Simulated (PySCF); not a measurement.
Gas-phase reaction: 3 GeH2Cl2 ⇌ 2 GeH3 + GeCl3 + 3 Cl

Energies from PySCF (xtb for GFN2), thermal terms from the rigid-rotor harmonic-oscillator model, ideal gas at 1 bar. † marks an energy on the PBE0/def2-TZVP geometry and frequencies; other levels use their own. 6-31G* has spherical d functions here. Open shells (unrestricted): GeH3 (multiplicity 2), GeCl3 (multiplicity 2), Cl (multiplicity 2); the rest are closed-shell singlets. GFN2 has no spin-polarisation term. Spin-orbit splitting is ignored; it lowers the true energy and changes the entropy of Cl. B3LYP is the form with VWN-RPA correlation. Ge: all electrons, no relativistic terms. GeH3, GeCl3: computed as isolated molecules; such fragments, hydroxides, amides, oligomers or adducts are transient or little studied in the gas.

GFN2-xTB gives ΔH°(298 K) = 1252 kJ.

**Question.** What do B3LYP/def2-TZVP†, BLYP/def2-TZVP†, B3LYP/6-31G* give?

**Answer.** B3LYP/def2-TZVP†: 1136 kJ; BLYP/def2-TZVP†: 1109 kJ; B3LYP/6-31G*: 1107 kJ. For scale, ΔH°(298 K) is 1252 kJ at this level, 1217 kJ at ωB97M-V/def2-TZVP†, and runs from 862 to 1367 kJ over the 19 levels computed († marks an energy on the PBE0/def2-TZVP geometry).
